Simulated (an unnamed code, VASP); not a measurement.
# Cross-check of NiH2S2 between VASP and the unnamed code

Aim: how closely do two programs agree when they are given the same cell, functional and k mesh? Of the first pair: The structure shown is the start of the unnamed-code relaxation below; VASP solves that cell, so the two are compared at the walk's first step.

Program: the unnamed code. Level of theory: plane waves, with VASP 6.6.1 beside it; PBE. Results are calculated unless marked as measured.

### 1. The structure

The cell holds 5 atoms: 1 Ni, 2 S and 2 H. Cell: a = 3.817 Å, b = 3.817 Å, c = 34.004 Å, α = 90.0°, β = 90.0°, γ = 120.0°. Vacuum lies along c. The height across the vacuum is the one that the program set for its solve, not the one typed.

### 2. The unnamed code: relaxation, PBE

The unnamed code runs on its default PAW (the set named soft_2) files.

The two programs are compared at the cell with which this relaxation starts, whose forces are those of its first step.

The input, input.yaml:

```yaml
crystal:
  lattice:
    - [3.81705585, 0.0, 0.0]
    - [-1.90852792, 3.30566733, 0.0]
    - [0.0, 0.0, 20.1794844]
  atoms:
    - { symbol: Ni, position: [0.33333333, 0.66666667, 0.5], spin: 1.0 }
    - { symbol: S, position: [0.0, 0.0, 0.55999102] }
    - { symbol: S, position: [0.66666667, 0.33333333, 0.44000898] }
    - { symbol: H, position: [0.0, 0.0, 0.62641862] }
    - { symbol: H, position: [0.66666667, 0.33333333, 0.37358138] }
  periodic: [true, true, false]
magnetization:
  spin_polarized: true
kpoints:
  mp_grid: { grid: [8, 8, 1] }
scf:
  occupations: { method: fermi_dirac, width: 0.05 }
hamiltonian:
  xc: pbe
  pseudopotentials: { kind: paw }
output:
  forces: true
  stress: true
relax:
  f_tol: 0.02
  max_steps: 50
  cell: {}
```

Started as:

```
> dft run input.yaml --threads 4 --pin off --max-ram 8192MiB --backend cpu --events-out ev --progress --plain --runs-dir out
```

Numbers of over 12 decimals in the logs are rounded to 6 here.

The log of the run:

```text
Warning: crystal.periodic: the lattice vector that does not repeat stood 0.000° off the slab's normal, 20.179 Å along it as the deck builds it. The run solves the slab on a vector along the normal, 34.004 Å long, with every atom where it was (on the deck's vector they left 15.08 Å outside them, and the widest stretch free of ions among them is 1.34 Å). A fractional position that the run reports is one of the run's ce [...]
crystal.periodic: the lattice vector that does not repeat stood 0.000° off the slab's normal, 20.179 Å along it as the deck builds it. The run solves the slab on a vector along the normal, 34.004 Å long, with every atom where it was (on the deck's vector they left 15.08 Å outside them, and the widest stretch free of ions among them is 1.34 Å). A fractional position that the run reports is one of the run's cell, which [...]
Engine: dft, x86_64-unknown-linux-gnu
Pseudopotentials: kind: paw
Pseudopotential: Ni, paw, valence charge 18, recommended cutoff 420 eV (normal), Ni.paw
Pseudopotential: S, paw, valence charge 6, recommended cutoff 420 eV (normal), S.paw
Pseudopotential: H, paw, valence charge 1, recommended cutoff 420 eV (normal), H.paw
Functional definition: PBE
  parameter kappa = 0.804
  parameter beta = 0.066725
  exchange = pbe_x(kappa = kappa, mu = beta*pi^2/3)
  correlation = pbe_c(beta = beta)
Crystal: 5 atoms, lattice volume = 429.063 Å³
Basis set: ecut = 420 eV, 8369 PW (Γ), exchange–correlation on 54×54×480 points (8 copies of the dense FFT grid, shifted against one another)
Bands: 22, of which v1, the nominal top of the filled ones, is band 16 counted from 1 (15 counted from 0)
Symmetry: 12 space group operations
Space group: P-3m1 (ITA 164), of the structure as read, at distance tolerance 7.5e-5 Å
Magnetic group: BNS 164.85 (UNI 1315), of the structure as read, at distance tolerance 7.5e-5 Å
k-points: 10 of 64
Non-local potential: Ni, projectors of the file, l = 0: 3, l = 1: 2, l = 2: 3, l = 3: 1
Non-local potential: S, projectors of the file, l = 0: 2, l = 1: 2, l = 2: 2
Non-local potential: H, projectors of the file, l = 0: 2, l = 1: 1
PAW form: soft (Blöchl's): semilocal exchange-correlation on the pseudo side does not see the compensation charge
PAW one-centre angular grid: Ni, 590 points (default); XC on 64 Gauss nodes
PAW one-centre angular grid: S, 110 points (default); XC on 64 Gauss nodes
PAW one-centre angular grid: H, 110 points (default); XC on 64 Gauss nodes
Initial density: superposition of atomic densities (neutral atoms: chi_scale 0, normalization atom)
Starting moments: Σ|m| = 1 μB on 1 of 5 sites
Initial wavefunctions: pseudopotential atomic-orbital guess
[...]
Crystal: 5 atoms, lattice volume = 400.125 Å³
iter 1 solved again at ethr=8.06e-8 eV; its pass at ethr=3.10e-3 eV (dr2=2.58e-5 eV) is discarded
SCF iter   1: F=—  HF=-7676.016315 eV  |F-HF|=—  |Δ(HF+E_count)|=         —  Δρ=6.10e-5 (↑5.76e-5 ↓6.10e-5)  dr2=2.59e-5  dr2_m=4.08e-7  M=1.971 μB ∫|m|=2.047 μB  β_m=0.65  ethr=8.06e-8  ⟨swp⟩=3.1  Hψ=2392  notcnv=0
preconditioner: auto → Resta (q_TF=auto, 1.791 Å⁻¹)  ε∞=2.0  [insulator: Δε(μ)=0.233 eV  Ē_g=8.993 eV  σ=0.050 eV  W_gap=0.82  n_scr=18 (ndim 8)  ℏωp=9.1 eV  f_vac=0.801  D(μ)=0.56/eV (n_scr^D=4)  ε∞_Penn≈2.0  vacuum switching on, ρ_ref=5.9e-3 e/Å³]
spin=Collinear: Resta preconditioning applied to the charge; magnetization (m = ρ↑ − ρ↓) channel mixes plain (no charge-response kernel on spin).
SCF iter   2: F=—  HF=-7676.016324 eV  |F-HF|=—  |Δ(HF+E_count)|=   8.18e-6  Δρ=2.42e-5 (↑2.31e-5 ↓2.42e-5)  dr2=4.51e-6  dr2_m=1.38e-7  M=1.971 μB ∫|m|=2.047 μB  β_m=0.58  ethr=8.06e-8  ⟨swp⟩=2.4  Hψ=673  notcnv=0
SCF iter   3: F=—  HF=-7676.016326 eV  |F-HF|=—  |Δ(HF+E_count)|=   2.26e-6  Δρ=2.05e-5 (↑1.98e-5 ↓2.05e-5)  dr2=3.69e-6  dr2_m=1.76e-8  M=1.971 μB ∫|m|=2.047 μB  β_m=0.47  ethr=1.41e-8  ⟨swp⟩=3.0  Hψ=860  notcnv=0
SCF iter   4: F=—  HF=-7676.016325 eV  |F-HF|=—  |Δ(HF+E_count)|=   1.08e-6  Δρ=3.51e-6 (↑1.92e-6 ↓3.51e-6)  dr2=6.87e-8  dr2_m=1.11e-8  M=1.971 μB ∫|m|=2.047 μB  β_m=0.56  ethr=1.15e-8  ⟨swp⟩=2.9  Hψ=771  notcnv=0
SCF iter   5: F=—  HF=-7676.016325 eV  |F-HF|=—  |Δ(HF+E_count)|=   5.75e-8  Δρ=1.31e-6 (↑7.22e-7 ↓1.31e-6)  dr2=5.57e-9  dr2_m=2.82e-9  M=1.971 μB ∫|m|=2.047 μB  β_m=0.74  ethr=2.15e-10  ⟨swp⟩=2.9  Hψ=793  notcnv=0
SCF iter   6: F=-7676.016325 eV  HF=-7676.016325 eV  |F-HF|=2.60e-8  |Δ(HF+E_count)|=   2.81e-8  Δρ=3.00e-6 (↑2.26e-7 ↓3.00e-6)  dr2=3.05e-8  dr2_m=8.60e-9  M=1.971 μB ∫|m|=2.047 μB  ethr=1.74e-11  ⟨swp⟩=2.5  Hψ=1670  notcnv=0
SCF 6 converged in 6 iterations: F = -7676.016325 eV  dr2 = 3.05e-8
relax step   6: F+E_penalty+E_count = -7676.01632479 eV  Δ(F+E_penalty+E_count) = -4.117e-5 eV  max|allowed force component| = 3.057e-3 eV/Å  Δτ_max = 0.0024 Å  P = -0.000 N/m  Ω = 400.125 Å³  energy of the carried Pulay correction = +2.579e-3 eV  fix = [c, alpha, beta]  reactions: c -0.000 N/m  (6 SCF iters, dr2 threshold 4.48e-8 eV, accepted)
Basis set: ecut = 420 eV, 7817 PW (Γ), exchange–correlation on 50×50×480 points (8 copies of the dense FFT grid, shifted against one another)
Initial wavefunctions: pseudopotential atomic-orbital guess (no wavefunctions were taken with the density)
iter 1 solved again at ethr=6.66e-7 eV; its pass at ethr=3.10e-3 eV (dr2=2.13e-4 eV) is discarded
SCF iter   1: F=—  HF=-7676.014010 eV  |F-HF|=—  |Δ(HF+E_count)|=         —  Δρ=6.99e-5 (↑2.89e-5 ↓6.99e-5)  dr2=1.94e-5  dr2_m=3.04e-6  M=1.971 μB ∫|m|=2.051 μB  β_m=0.65  ethr=6.66e-7  ⟨swp⟩=4.7  Hψ=4584  notcnv=0
preconditioner: auto → Resta (q_TF=auto, 1.791 Å⁻¹)  ε∞=2.0  [insulator: Δε(μ)=0.236 eV  Ē_g=8.996 eV  σ=0.050 eV  W_gap=0.83  n_scr=18 (ndim 8)  ℏωp=9.1 eV  f_vac=0.800  D(μ)=0.55/eV (n_scr^D=4)  ε∞_Penn≈2.0  vacuum switching on, ρ_ref=5.9e-3 e/Å³]
spin=Collinear: Resta preconditioning applied to the charge; magnetization (m = ρ↑ − ρ↓) channel mixes plain (no charge-response kernel on spin).
SCF iter   2: F=—  HF=-7676.014032 eV  |F-HF|=—  |Δ(HF+E_count)|=   2.23e-5  Δρ=2.68e-5 (↑2.68e-5 ↓1.71e-5)  dr2=4.37e-6  dr2_m=1.60e-7  M=1.971 μB ∫|m|=2.051 μB  β_m=0.48  ethr=6.07e-8  ⟨swp⟩=2.5  Hψ=713  notcnv=0
SCF iter   3: F=—  HF=-7676.014038 eV  |F-HF|=—  |Δ(HF+E_count)|=   5.76e-6  Δρ=1.85e-5 (↑1.85e-5 ↓1.76e-5)  dr2=2.50e-6  dr2_m=6.64e-9  M=1.971 μB ∫|m|=2.051 μB  β_m=0.42  ethr=1.37e-8  ⟨swp⟩=2.6  Hψ=824  notcnv=0
SCF iter   4: F=—  HF=-7676.014037 eV  |F-HF|=—  |Δ(HF+E_count)|=   4.88e-7  Δρ=1.12e-5 (↑3.80e-6 ↓1.12e-5)  dr2=4.90e-7  dr2_m=1.44e-7  M=1.971 μB ∫|m|=2.051 μB  β_m=0.69  ethr=7.81e-9  ⟨swp⟩=2.5  Hψ=706  notcnv=0
SCF iter   5: F=—  HF=-7676.014039 eV  |F-HF|=—  |Δ(HF+E_count)|=   2.33e-6  Δρ=1.11e-5 (↑4.16e-6 ↓1.11e-5)  dr2=3.67e-7  dr2_m=1.96e-7  M=1.971 μB ∫|m|=2.050 μB  β_m=0.85  ethr=1.53e-9  ⟨swp⟩=2.6  Hψ=734  notcnv=0
SCF iter   6: F=—  HF=-7676.014041 eV  |F-HF|=—  |Δ(HF+E_count)|=   1.64e-6  Δρ=2.58e-6 (↑2.58e-6 ↓2.09e-6)  dr2=1.51e-7  dr2_m=3.74e-10  M=1.971 μB ∫|m|=2.050 μB  β_m=0.79  ethr=1.15e-9  ⟨swp⟩=3.1  Hψ=929  notcnv=0
SCF iter   7: F=—  HF=-7676.014041 eV  |F-HF|=—  |Δ(HF+E_count)|=   7.06e-8  Δρ=2.92e-6 (↑5.97e-7 ↓2.92e-6)  dr2=4.69e-8  dr2_m=5.72e-9  M=1.971 μB ∫|m|=2.050 μB  β_m=0.75  ethr=4.70e-10  ⟨swp⟩=2.1  Hψ=701  notcnv=0
SCF iter   8: F=—  HF=-7676.014041 eV  |F-HF|=—  |Δ(HF+E_count)|=   5.07e-8  Δρ=3.70e-7 (↑6.95e-8 ↓3.70e-7)  dr2=6.52e-10  dr2_m=1.17e-10  M=1.971 μB ∫|m|=2.050 μB  β_m=0.84  ethr=1.47e-10  ⟨swp⟩=3.1  Hψ=847  notcnv=0
SCF iter   9: F=—  HF=-7676.014041 eV  |F-HF|=—  |Δ(HF+E_count)|=   1.09e-9  Δρ=2.86e-8 (↑1.62e-8 ↓2.86e-8)  dr2=4.61e-12  dr2_m=3.36e-13  M=1.971 μB ∫|m|=2.050 μB  β_m=0.86  ethr=2.04e-12  ⟨swp⟩=3.0  Hψ=897  notcnv=0
SCF iter  10: F=-7676.014041 eV  HF=-7676.014041 eV  |F-HF|=7.64e-11  |Δ(HF+E_count)|=  9.09e-13  Δρ=4.13e-9 (↑2.80e-9 ↓4.13e-9)  dr2=1.04e-13  dr2_m=2.85e-14  M=1.971 μB ∫|m|=2.050 μB  ethr=1.00e-12  ⟨swp⟩=6.0  Hψ=2332  notcnv=0
SCF 7 converged in 10 iterations: F = -7676.014041 eV  dr2 = 1.04e-13
  greatest PAW one-centre occupation: 1.001 electrons in one spin orbital (limit 2), on the Ni atom at site 0 (counted from 0), in its partial waves of l = 1
relax step   7: F+E_penalty+E_count = -7676.01404108 eV  Δ(F+E_penalty+E_count) = +2.284e-3 eV  max|allowed force component| = 4.183e-3 eV/Å  Δτ_max = 0.0000 Å  P = -0.010 N/m  Ω = 400.125 Å³  fix = [c, alpha, beta]  reactions: c -0.000 N/m  stress off target by 1.00e-2 N/m on what of the cell is left free  SCF on the basis re-selected at this cell (its energy is not comparable with the rows above)  (10 SCF iters)
basis re-selected at this cell: Δ(F+E_penalty+E_count) = +2.284e-3 eV, ΔP = -0.010 N/m vs the last step (what re-selecting the basis moved, of the pressure what is left beyond the Pulay correction that the steps carried, after the strain that the cell walked since its last selection, with what the two solves' SCF thresholds leave and, on support functions, any second-order correction that the steps lacked; it is no measure of the basis error at this ecutwfc). The dense FFT grid was sized anew with the basis: this SCF ran on 25×25×240 points, the steps before it on 27×27×240, so part of this shift can come from that change (see relax.cell in the input reference). [rest of the remark cut]
SCF converged after 10 iterations
Magnetization: 1.9706 μB (16.9853 up, 15.0147 down)
Absolute magnetization: 2.0498 μB (∫|ρ↑−ρ↓|, with the PAW one-centre terms)
Spin contamination: 0.0059 ħ² per cell (⟨S²⟩ above its minimum at these occupations)
Per-site moments (μB) at R_I (Å): [(1.310003, 0.994250), (0.059374, 0.560672), (0.059374, 0.560672), (0.00592951, 0.560672), (0.00592951, 0.560672)]
Free energy (F): -7676.014041 eV
Harris-Foulkes:  -7676.014041 eV  (|F-HF|=7.64e-11)
Internal energy: -7676.007893 eV  (E = F + TS)
E sigma→0 (E₀):  -7676.010967 eV
Entropy (-TS):   -0.006148 eV (-1.230 meV/atom)
Fermi energy:    -3.307387 eV
--- Per-component energies (eV) ---
  E_band       = -825.645869
  E_kinetic    = 519.369961
  E_local      = -62898.499435  (includes V_loc(G=0)·N_el)
  E_nonlocal   = 699.563085
  E_hartree    = 30849.065901
  E_xc         = -294.749604
  E_vxc        = -304.387230  (∫ρ·V_xc dr)
  E_paw        = -2833.705710  (= ΣΔE_a)
  E_vpaw       = -539.822301  (= ΣTr[D̂ρ^β])
  E_aug_tail   = -0.001806  (compensation charges beyond the density's cutoff)
  E_ewald      = 26282.949714
  E_smearing   = -0.006148  (= −TS)
  E_closure    = -0.000000  (closes the sum)
  Σ components = -7676.014041   (vs F -7676.014041, Δ=0.00e0)
--- Forces (eV/Å), atoms counted from 1 ---
  atom   1  Ni     0.00000000     0.00000000     0.00000000
  atom   2  S     -0.00000000    -0.00000000    -0.00418299
  atom   3  S     -0.00000000     0.00000000     0.00418299
  atom   4  H      0.00000000     0.00000000     0.00349764
  atom   5  H     -0.00000000    -0.00000000    -0.00349764
  max |Σ_I F_I| component: 4.55e-18 eV/Å
--- 2D stress c σ (N/m, compression-positive) ---
       -0.010019      -0.000000       0.000000
        0.000000      -0.010019      -0.000000
        0.000000      -0.000000      -0.000000
  P = ½ c Tr σ = -0.0100 N/m
--- Relaxed structure (6 steps of the walk, 6 accepted, 1 SCFs on fresh bases) ---
  F+E_penalty+E_count = -7676.01404108 eV   max|allowed force component| = 4.183e-3 eV/Å   (the final SCF, on the basis selected at the relaxed cell)
  cell:  # Å, volume = 400.1252 Å³
    - [3.686091, -2.7877055333460356e-9, 0]
    - [-1.843045, 3.192248, 0]
    - [0, 0, 34.004250]
  atoms:
    - { symbol: Ni, position: [0.333333, 0.666667, 0.296720] }
    - { symbol: S, position: [-4.037521512441033e-17, -5.181040772689832e-17, 0.329998] }
    - { symbol: S, position: [0.666667, 0.333333, 0.263442] }
    - { symbol: H, position: [-3.992773538664949e-17, -5.1810407726739725e-17, 0.369969] }
    - { symbol: H, position: [0.666667, 0.333333, 0.223471] }
```

The job ended after 32 s (4 threads of AMD EPYC 7R43 (Zen 3), shared host; peak memory 0.93 GiB).

The column dr2 measures how far the density is from self-consistency, as an energy; F and HF (Harris–Foulkes) agree once it is small.

(Continued in part 2 of 2.)

[Lines on the potential files, build, host, timing and source positions are cut from VASP's logs without a mark.]

[Logs are printed without paths, hosts, clocks, repeated set-up lines and the standing remarks that a program may print on its own settings, such as how far it seeks lower states.]

[Hosts, paths, dates, database ids (printed as entryN), source tags and the programs' standing remarks are cut or masked in the printed files.]

[VASP runs that did not converge can be left out without a line of their own.]
